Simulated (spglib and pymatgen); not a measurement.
Space group C2/c (No. 15); a = 13.0589 Å, b = 7.5425 Å, c = 13.0620 Å, α = γ = 90.00°, β = 109.81°

```json
[
 {"atom": "Ta", "site": "4d", "symmetry": "-1", "x": "0.2500", "y": "0.2500", "z": "0.5000"},
 {"atom": "Ta", "site": "4b", "symmetry": "-1", "x": "0.0000", "y": "0.5000", "z": "0.0000"},
 {"atom": "Ta", "site": "4a", "symmetry": "-1", "x": "0.0000", "y": "0.0000", "z": "0.0000"},
 {"atom": "Ta", "site": "4e", "symmetry": "2", "x": "0.0000", "y": "0.2525", "z": "0.2500"},
 {"atom": "Tl", "site": "8f", "symmetry": "1", "x": "0.2611", "y": "0.0684", "z": "0.2415"},
 {"atom": "Tl", "site": "4c", "symmetry": "-1", "x": "0.2500", "y": "0.2500", "z": "0.0000"},
 {"atom": "Tl", "site": "4e", "symmetry": "2", "x": "0.0000", "y": "0.2363", "z": "0.7500"},
 {"atom": "O", "site": "8f", "symmetry": "1", "x": "0.1555", "y": "0.2540", "z": "0.3446"},
 {"atom": "O", "site": "8f", "symmetry": "1", "x": "0.1544", "y": "0.0658", "z": "0.5287"},
 {"atom": "O", "site": "8f", "symmetry": "1", "x": "0.1570", "y": "0.5639", "z": "0.0341"},
 {"atom": "O", "site": "8f", "symmetry": "1", "x": "0.0287", "y": "0.4344", "z": "0.1543"},
 {"atom": "O", "site": "8f", "symmetry": "1", "x": "0.4698", "y": "0.2501", "z": "0.0302"},
 {"atom": "O", "site": "8f", "symmetry": "1", "x": "0.0338", "y": "0.0641", "z": "0.1570"}
]
```

Problem. Decompose the zone-centre vibrations into irreducible representations and say which are IR or Raman active.

Solution. Point group 2/m, 40 atoms in the primitive cell, 120 modes. Γ = 23Ag + 25Bg + 35Au + 37Bu. Acoustic: Au + 2Bu. IR active: 34Au + 35Bu. Raman active: 23Ag + 25Bg. Silent: none. (Labels as in phonopy's character tables, standard setting.)

Coordinates from mp-676262 of the Materials Project (computed, not measured). By spglib and pymatgen, symprec 0.01 Å.
